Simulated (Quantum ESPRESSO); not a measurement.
# S on fcc sites of Pt(111), stepped through the coverage, part 2 of 9

Wanted: a table for S on fcc sites of Pt(111) against the coverage, and what can be fitted to it.

Quantum ESPRESSO 7.5; plane-wave DFT, PBE, GBRV ultrasoft pseudopotentials.

So far. Step 2 (Relaxing cell and ions of the reference):  The last row is no step: it is a fresh SCF in the final cell with a new plane-wave basis, -1 meV from the row before. The relaxed cell has a = 3.966 Å (conventional setting).

### Step 3. Ground state of the reference

A bulk run at that cell gives the reference energy and levels.

ref.bulk.in reads:

```
&control
  prefix = 'ref.bulk'
  outdir = './out'
  pseudo_dir = './pseudo'
  calculation = 'scf'
  tprnfor = .true.
/
&system
  ibrav = 0
  nat = 1
  ntyp = 1
  ecutwfc = 40
  ecutrho = 200
  occupations = 'smearing'
  smearing = 'mv'
  degauss = 0.02
/
&electrons
  conv_thr = 1e-09
  mixing_beta = 0.4
  electron_maxstep = 120
/
ATOMIC_SPECIES
  Pt  195.0840  pt_pbe_v1.4.uspp.F.UPF
CELL_PARAMETERS angstrom
  0.00000000000000 1.98285865000000 1.98285865000000
  1.98285865000000 0.00000000000000 1.98285865000000
  1.98285865000000 1.98285865000000 0.00000000000000
ATOMIC_POSITIONS crystal
  Pt  0.000000000000 0.000000000000 0.000000000000
K_POINTS automatic
  18 18 18 0 0 0
```

On the command line:

```
$ OMP_NUM_THREADS=1 mpirun -n 16 pw.x -nk 16 -in ref.bulk.in > ref.bulk.out
```

The program printed:

```text
[banner, memory and clock lines left out]
Program PWSCF v.7.5 starts
[citation notice left out]

[...]
Message from routine setup:
[...]
bravais-lattice index     =            0
     lattice parameter (alat)  =       5.2991  a.u.
     unit-cell volume          =     105.2209 (a.u.)^3
     number of atoms/cell      =            1
     number of atomic types    =            1
     number of electrons       =        16.00
     number of Kohn-Sham states=           12
     kinetic-energy cutoff     =      40.0000  Ry
     charge density cutoff     =     200.0000  Ry
     scf convergence threshold =      1.0E-09
     mixing beta               =       0.4000
     number of iterations used =            8  plain     mixing
     Exchange-correlation=  SLA  PW   PBX  PBC
                           (   1   4   3   4   0   0   0)

[...]
PseudoPot. # 1 for Pt read from file:
     ./pseudo/pt_pbe_v1.4.uspp.F.UPF
     Pseudo is Ultrasoft + core correction, Zval = 16.0
     Generated by new atomic code, or converted to UPF format
     Using radial grid of  985 points,  6 beta functions with:
                l(1) =   0
                l(2) =   0
                l(3) =   1
                l(4) =   1
                l(5) =   2
                l(6) =   2
     Q(r) pseudized with  8 coefficients,  rinner =    1.300   1.300   1.300
                                                       1.300   1.300

     atomic species   valence    mass     pseudopotential
     Pt               16.00   195.08400     Pt( 1.00)

     48 Sym. Ops., with inversion, found

[...]
number of k points=   195  Marzari-Vanderbilt smearing, width (Ry)=  0.0200

     Number of k-points >= 100: set verbosity='high' to print them.

     Dense  grid:     5029 G-vectors     FFT dimensions: (  24,  24,  24)

     Smooth grid:     3647 G-vectors     FFT dimensions: (  24,  24,  24)

     Initial potential from superposition of free atoms

     starting charge      15.5000, renormalised to      16.0000

     negative rho (up, down):  1.912E-01 0.000E+00
     Starting wfcs are   12 randomized atomic wfcs

     per-process dynamical memory:     9.8 Mb

     Self-consistent Calculation

     iteration #  1     ecut=    40.00 Ry     beta= 0.40
     Davidson diagonalization with overlap
     ethr =  1.00E-02,  avg # of iterations =  4.4

     negative rho (up, down):  1.805E-01 0.000E+00

     total energy              =    -210.59338987 Ry
     estimated scf accuracy    <       0.76237894 Ry

     iteration #  2     ecut=    40.00 Ry     beta= 0.40
[...]
negative rho (up, down):  1.784E-01 0.000E+00

[...]
total energy              =    -210.69082017 Ry
     estimated scf accuracy    <       0.01970697 Ry

     iteration #  3     ecut=    40.00 Ry     beta= 0.40
[...]
negative rho (up, down):  1.773E-01 0.000E+00

[...]
total energy              =    -210.69470743 Ry
     estimated scf accuracy    <       0.00118454 Ry

     iteration #  4     ecut=    40.00 Ry     beta= 0.40
[...]
negative rho (up, down):  1.771E-01 0.000E+00

[...]
total energy              =    -210.69475459 Ry
     estimated scf accuracy    <       0.00039602 Ry

     iteration #  5     ecut=    40.00 Ry     beta= 0.40
[...]
negative rho (up, down):  1.771E-01 0.000E+00

[...]
total energy              =    -210.69484425 Ry
     estimated scf accuracy    <       0.00000123 Ry

     iteration #  6     ecut=    40.00 Ry     beta= 0.40
[...]
negative rho (up, down):  1.771E-01 0.000E+00

[...]
total energy              =    -210.69484489 Ry
     estimated scf accuracy    <       0.00000011 Ry

     iteration #  7     ecut=    40.00 Ry     beta= 0.40
[...]
negative rho (up, down):  1.771E-01 0.000E+00

[...]
total energy              =    -210.69484497 Ry
     estimated scf accuracy    <       0.00000003 Ry

     iteration #  8     ecut=    40.00 Ry     beta= 0.40
[...]
negative rho (up, down):  1.771E-01 0.000E+00

[...]
End of self-consistent calculation

     Number of k-points >= 100: set verbosity='high' to print the bands.

     the Fermi energy is    21.5908 ev

!    total energy              =    -210.69484501 Ry
     estimated scf accuracy    <          2.1E-10 Ry
     smearing contrib. (-TS)   =      -0.00050529 Ry
     internal energy E=F+TS    =    -210.69433972 Ry

     The total energy is F=E-TS. E is the sum of the following terms:
     one-electron contribution =     -22.48910163 Ry
     hartree contribution      =      25.31194848 Ry
     xc contribution           =     -56.89776276 Ry
     ewald contribution        =    -156.61942381 Ry

     convergence has been achieved in   8 iterations

     negative rho (up, down):  1.771E-01 0.000E+00

     Forces acting on atoms (cartesian axes, Ry/au):

     atom    1 type  1   force =     0.00000000    0.00000000    0.00000000

     Total force =     0.000000     Total SCF correction =     0.000000

[...]
```

Wall time 2.2 s (16 MPI ranks of Arm Neoverse V1, shared host); peak memory 0.68 GiB.

Read from the output:

* free energy: -2866.6494 eV

### Step 4. Relaxing the ions of the reference

The free molecule gives the reference for adsorption energies.

System of this step: S2 molecule in a box. The cell holds 2 atoms: 2 S. Cell: a = 11.000 Å, b = 11.500 Å, c = 13.000 Å, α = 90.0°, β = 90.0°, γ = 90.0°. Vacuum lies along a, b and c.

ref.gas.in reads:

```
&control
  prefix = 'ref.gas'
  outdir = './out'
  pseudo_dir = './pseudo'
  nstep = 40
  forc_conv_thr = 0.001
  calculation = 'relax'
/
&system
  ibrav = 0
  nat = 2
  ntyp = 1
  ecutwfc = 40
  ecutrho = 200
  occupations = 'smearing'
  smearing = 'gaussian'
  degauss = 0.002
  nspin = 2
  starting_magnetization(1) = 0.5
/
&electrons
  conv_thr = 1e-07
  mixing_beta = 0.4
  electron_maxstep = 120
/
&ions
/
ATOMIC_SPECIES
  S   32.0600  s_pbe_v1.4.uspp.F.UPF
CELL_PARAMETERS angstrom
  11.00000000000000 0.00000000000000 0.00000000000000
  0.00000000000000 11.50000000000000 0.00000000000000
  0.00000000000000 0.00000000000000 13.00000000000000
ATOMIC_POSITIONS crystal
  S   0.500000000000 0.500000000000 0.426538461538
  S   0.500000000000 0.500000000000 0.573461538462
K_POINTS automatic
  1 1 1 0 0 0
```

On the command line:

```
$ OMP_NUM_THREADS=1 mpirun -n 16 pw.x -nk 1 -in ref.gas.in > ref.gas.out
```

The program printed:

```text
[banner, memory and clock lines left out]
Program PWSCF v.7.5 starts

          URL

     Message from routine setup:
     using ibrav=0 with symmetry is DISCOURAGED, use correct ibrav instead

     bravais-lattice index     =            0
     lattice parameter (alat)  =      20.7870  a.u.
     unit-cell volume          =   11097.6361 (a.u.)^3
     number of atoms/cell      =            2
     number of atomic types    =            1
     number of electrons       =        12.00
     number of Kohn-Sham states=           10
     kinetic-energy cutoff     =      40.0000  Ry
     charge density cutoff     =     200.0000  Ry
     scf convergence threshold =      1.0E-07
     mixing beta               =       0.4000
     number of iterations used =            8  plain     mixing
     energy convergence thresh.=      1.0E-04
     force convergence thresh. =      1.0E-03
     Exchange-correlation=  SLA  PW   PBX  PBC
                           (   1   4   3   4   0   0   0)
     nstep                     =           40

     celldm(1)=  20.786987  celldm(2)=   0.000000  celldm(3)=   0.000000
     celldm(4)=   0.000000  celldm(5)=   0.000000  celldm(6)=   0.000000

     crystal axes: (cart. coord. in units of alat)
               a(1) = (   1.000000   0.000000   0.000000 )
               a(2) = (   0.000000   1.045455   0.000000 )
               a(3) = (   0.000000   0.000000   1.181818 )

     reciprocal axes: (cart. coord. in units 2 pi/alat)
               b(1) = (  1.000000  0.000000  0.000000 )
               b(2) = (  0.000000  0.956522  0.000000 )
               b(3) = (  0.000000  0.000000  0.846154 )

     PseudoPot. # 1 for S  read from file:
     ./pseudo/s_pbe_v1.4.uspp.F.UPF
     Pseudo is Ultrasoft + core correction, Zval =  6.0
     Generated by new atomic code, or converted to UPF format
     Using radial grid of  907 points,  6 beta functions with:
                l(1) =   0
                l(2) =   0
                l(3) =   1
                l(4) =   1
                l(5) =   2
                l(6) =   2
     Q(r) pseudized with  8 coefficients,  rinner =    1.300   1.300   1.300
                                                       1.300   1.300

     atomic species   valence    mass     pseudopotential
     S                 6.00    32.06000     S ( 1.00)

     Starting magnetic structure
     atomic species   magnetization
     S               0.500

      8 Sym. Ops., with inversion, found

   Cartesian axes

     site n.     atom                  positions (alat units)
         1        S      tau(   1) = (   0.5000000   0.5227273   0.5040909  )
         2        S      tau(   2) = (   0.5000000   0.5227273   0.6777273  )

     number of k points=     1  Gaussian smearing, width (Ry)=  0.0020
                       cart. coord. in units 2pi/alat
        k(    1) = (   0.0000000   0.0000000   0.0000000), wk =   1.0000000

     Dense  grid:   530123 G-vectors     FFT dimensions: (  96, 100, 120)

     Smooth grid:   379275 G-vectors     FFT dimensions: (  90,  90, 100)

     Generating pointlists ...
     new r_m :   0.0716 (alat units)  1.4889 (a.u.) for type    1

     Initial potential from superposition of free atoms

     starting charge      11.9999, renormalised to      12.0000

     negative rho (up, down):  1.545E-04 5.151E-05
     Starting wfcs are    8 randomized atomic wfcs +    2 random wfcs

     per-process dynamical memory:    30.5 Mb

     Self-consistent Calculation

     iteration #  1     ecut=    40.00 Ry     beta= 0.40
     Davidson diagonalization with overlap
     ethr =  1.00E-02,  avg # of iterations =  7.0

     Threshold (ethr) on eigenvalues was too large:
     Diagonalizing with lowered threshold

     Davidson diagonalization with overlap
     ethr =  4.88E-04,  avg # of iterations =  2.0

     negative rho (up, down):  4.977E-05 5.071E-06

     total energy              =     -48.04857706 Ry
     estimated scf accuracy    <       0.06029068 Ry

     total magnetization       =     2.00 Bohr mag/cell
     absolute magnetization    =     2.04 Bohr mag/cell

     iteration #  2     ecut=    40.00 Ry     beta= 0.40
     Davidson diagonalization with overlap
     ethr =  5.02E-04,  avg # of iterations =  1.5

     negative rho (up, down):  2.869E-05 2.252E-05

     total energy              =     -48.10587088 Ry
     estimated scf accuracy    <       0.01831955 Ry

     total magnetization       =     2.00 Bohr mag/cell
     absolute magnetization    =     2.03 Bohr mag/cell

     iteration #  3     ecut=    40.00 Ry     beta= 0.40
     Davidson diagonalization with overlap
     ethr =  1.53E-04,  avg # of iterations =  3.5

     negative rho (up, down):  4.655E-05 4.101E-05

     total energy              =     -48.11277667 Ry
     estimated scf accuracy    <       0.00208806 Ry

     total magnetization       =     2.00 Bohr mag/cell
     absolute magnetization    =     2.04 Bohr mag/cell

     iteration #  4     ecut=    40.00 Ry     beta= 0.40
     Davidson diagonalization with overlap
     ethr =  1.74E-05,  avg # of iterations =  7.0

     negative rho (up, down):  5.953E-05 5.294E-05

     total energy              =     -48.11358210 Ry
     estimated scf accuracy    <       0.00029106 Ry

     total magnetization       =     2.00 Bohr mag/cell
     absolute magnetization    =     2.06 Bohr mag/cell

     iteration #  5     ecut=    40.00 Ry     beta= 0.40
     Davidson diagonalization with overlap
     ethr =  2.43E-06,  avg # of iterations =  8.0

     negative rho (up, down):  6.900E-05 6.209E-05

     total energy              =     -48.11372963 Ry
     estimated scf accuracy    <       0.00001707 Ry

     total magnetization       =     2.00 Bohr mag/cell
     absolute magnetization    =     2.06 Bohr mag/cell

     iteration #  6     ecut=    40.00 Ry     beta= 0.40
     Davidson diagonalization with overlap
     ethr =  1.42E-07,  avg # of iterations =  4.5

     negative rho (up, down):  7.584E-05 6.664E-05

     total energy              =     -48.11375513 Ry
     estimated scf accuracy    <       0.00001622 Ry

     total magnetization       =     2.00 Bohr mag/cell
     absolute magnetization    =     2.07 Bohr mag/cell

     iteration #  7     ecut=    40.00 Ry     beta= 0.40
     Davidson diagonalization with overlap
     ethr =  1.35E-07,  avg # of iterations =  2.5

     negative rho (up, down):  8.003E-05 6.978E-05

     total energy              =     -48.11376463 Ry
     estimated scf accuracy    <       0.00000641 Ry

     total magnetization       =     2.00 Bohr mag/cell
     absolute magnetization    =     2.07 Bohr mag/cell

     iteration #  8     ecut=    40.00 Ry     beta= 0.40
     Davidson diagonalization with overlap
     ethr =  5.34E-08,  avg # of iterations =  2.0

     negative rho (up, down):  8.295E-05 7.132E-05

     total energy              =     -48.11376501 Ry
     estimated scf accuracy    <       0.00000122 Ry

     total magnetization       =     2.00 Bohr mag/cell
     absolute magnetization    =     2.07 Bohr mag/cell

     iteration #  9     ecut=    40.00 Ry     beta= 0.40
     Davidson diagonalization with overlap
     ethr =  1.01E-08,  avg # of iterations =  2.5

     negative rho (up, down):  8.737E-05 7.366E-05

     Magnetic moment per site  (integrated on atomic sphere of radius R)
     atom   1 (R=0.072)  charge=  2.5654  magn=  0.4022
     atom   2 (R=0.072)  charge=  2.5654  magn=  0.4022

     End of self-consistent calculation

 ------ SPIN UP ------------

          k = 0.0000 0.0000 0.0000 ( 47391 PWs)   bands (ev):

   -20.6709 -15.4984  -9.6768  -8.9067  -8.9066  -5.5892  -5.5891  -1.1749
    -0.4206   0.4788

 ------ SPIN DOWN ----------

          k = 0.0000 0.0000 0.0000 ( 47391 PWs)   bands (ev):

   -20.0728 -14.3533  -9.1178  -7.9707  -7.9706  -4.2729  -4.2728  -0.7278
    -0.2752   0.5521

     the Fermi energy is    -4.6176 ev

!    total energy              =     -48.11376548 Ry
     estimated scf accuracy    <       0.00000003 Ry
     smearing contrib. (-TS)   =      -0.00000000 Ry
     internal energy E=F+TS    =     -48.11376548 Ry

     The total energy is F=E-TS. E is the sum of the following terms:
     one-electron contribution =     -68.78295529 Ry
     hartree contribution      =      35.45513798 Ry
     xc contribution           =     -16.66577634 Ry
     ewald contribution        =       1.87982817 Ry

     total magnetization       =     2.00 Bohr mag/cell
     absolute magnetization    =     2.07 Bohr mag/cell

     convergence has been achieved in   9 iterations

     negative rho (up, down):  8.737E-05 7.366E-05

     Forces acting on atoms (cartesian axes, Ry/au):

     atom    1 type  1   force =     0.00000000    0.00000000    0.00210345
     atom    2 type  1   force =     0.00000000    0.00000000   -0.00210345

     Total force =     0.002975     Total SCF correction =     0.000328
     SCF correction compared to forces is large: reduce conv_thr to get better values

     BFGS Geometry Optimization
     Energy error            =      8.8E-06 Ry
     Gradient error          =      2.1E-03 Ry/Bohr

     number of scf cycles    =   1
     number of bfgs steps    =   0

     energy             new  =     -48.1137654816 Ry

     new trust radius        =       0.0021034515 bohr
     new conv_thr            =       0.0000001000 Ry

ATOMIC_POSITIONS (crystal)
S                0.5000000000        0.5000000000        0.4266240845
S                0.5000000000        0.5000000000        0.5733759155

     XML data file
     NEW-OLD atomic charge density approx. for the potential

     negative rho (up, down):  7.916E-05 7.988E-05
     Generating pointlists ...

     per-process dynamical memory:    36.8 Mb

     Self-consistent Calculation

     iteration #  1     ecut=    40.00 Ry     beta= 0.40
     Davidson diagonalization with overlap
     ethr =  1.00E-06,  avg # of iterations =  2.0

     Threshold (ethr) on eigenvalues was too large:
     Diagonalizing with lowered threshold

     Davidson diagonalization with overlap
     ethr =  5.87E-09,  avg # of iterations =  5.0

     negative rho (up, down):  8.304E-05 7.783E-05

     total energy              =     -48.11376837 Ry
     estimated scf accuracy    <       0.00000104 Ry

     total magnetization       =     2.00 Bohr mag/cell
     absolute magnetization    =     2.07 Bohr mag/cell

     iteration #  2     ecut=    40.00 Ry     beta= 0.40
     Davidson diagonalization with overlap
     ethr =  8.67E-09,  avg # of iterations =  2.0

     negative rho (up, down):  8.504E-05 7.589E-05

     total energy              =     -48.11376846 Ry
     estimated scf accuracy    <       0.00000011 Ry

     total magnetization       =     2.00 Bohr mag/cell
     absolute magnetization    =     2.07 Bohr mag/cell

     iteration #  3     ecut=    40.00 Ry     beta= 0.40
     Davidson diagonalization with overlap
     ethr =  9.56E-10,  avg # of iterations =  2.0

     negative rho (up, down):  8.735E-05 7.372E-05

     Magnetic moment per site  (integrated on atomic sphere of radius R)
     atom   1 (R=0.072)  charge=  2.5664  magn=  0.4022
     atom   2 (R=0.072)  charge=  2.5664  magn=  0.4022

     End of self-consistent calculation

 ------ SPIN UP ------------

          k = 0.0000 0.0000 0.0000 ( 47391 PWs)   bands (ev):

   -20.6854 -15.4921  -9.6791  -8.9135  -8.9135  -5.5837  -5.5837  -1.1604
    -0.4209   0.4776

 ------ SPIN DOWN ----------

          k = 0.0000 0.0000 0.0000 ( 47391 PWs)   bands (ev):

   -20.0891 -14.3464  -9.1186  -7.9789  -7.9789  -4.2669  -4.2668  -0.7144
    -0.2759   0.5508

     the Fermi energy is    -4.6222 ev

!    total energy              =     -48.11376847 Ry
     estimated scf accuracy    <       0.00000001 Ry
     smearing contrib. (-TS)   =      -0.00000000 Ry
     internal energy E=F+TS    =     -48.11376847 Ry

     The total energy is F=E-TS. E is the sum of the following terms:
     one-electron contribution =     -68.82505438 Ry
     hartree contribution      =      35.47630671 Ry
     xc contribution           =     -16.66786080 Ry
     ewald contribution        =       1.90284000 Ry

     total magnetization       =     2.00 Bohr mag/cell
     absolute magnetization    =     2.07 Bohr mag/cell

     convergence has been achieved in   3 iterations

     negative rho (up, down):  8.735E-05 7.372E-05

     Forces acting on atoms (cartesian axes, Ry/au):

     atom    1 type  1   force =     0.00000000    0.00000000   -0.00051769
     atom    2 type  1   force =     0.00000000    0.00000000    0.00051769

     Total force =     0.000732     Total SCF correction =     0.000128
     SCF correction compared to forces is large: reduce conv_thr to get better values
     Energy error            =      3.0E-06 Ry
     Gradient error          =      5.2E-04 Ry/Bohr

     bfgs converged in   2 scf cycles and   1 bfgs steps
     (criteria: energy <  1.0E-04 Ry, force <  1.0E-03 Ry/Bohr)

     End of BFGS Geometry Optimization

     Final energy             =     -48.1137684731 Ry

     File ./out/ref.gas.bfgs deleted, as requested
Begin final coordinates

ATOMIC_POSITIONS (crystal)
S                0.5000000000        0.5000000000        0.4266240845
S                0.5000000000        0.5000000000        0.5733759155
End final coordinates

     XML data file, charge density, pseudopotentials, collected wavefunctions

                                        0.00s GPU  (     133 calls)
```

Elapsed: 10 s, on 16 MPI ranks; peak memory 3 GiB.

No atom moved by 0.005 Å in the relaxation.

Read from the output:

| Property | Result |
| --- | --- |
| free energy | -654.6212 eV |
| Fermi energy | -4.622 eV |
| magnetization | 2 μB |
| absolute magnetization | 2.07 μB |
| site moments | 0.4022, 0.4022 μB |

(Continued in part 3 of 9.)

[Logs are printed without paths, hosts, clocks, repeated set-up lines and the standing remarks that a program may print on its own settings, such as how far it seeks lower states.]

[Hosts, paths, dates, database ids (printed as entryN), source tags and the programs' standing remarks are cut or masked in the printed files.]

[Maps of the electrostatic potential energy from the unnamed code leave out the sawtooth potential of an applied field or a dipole correction, so their vacuum need not be flat; planar profiles and work functions include it.]
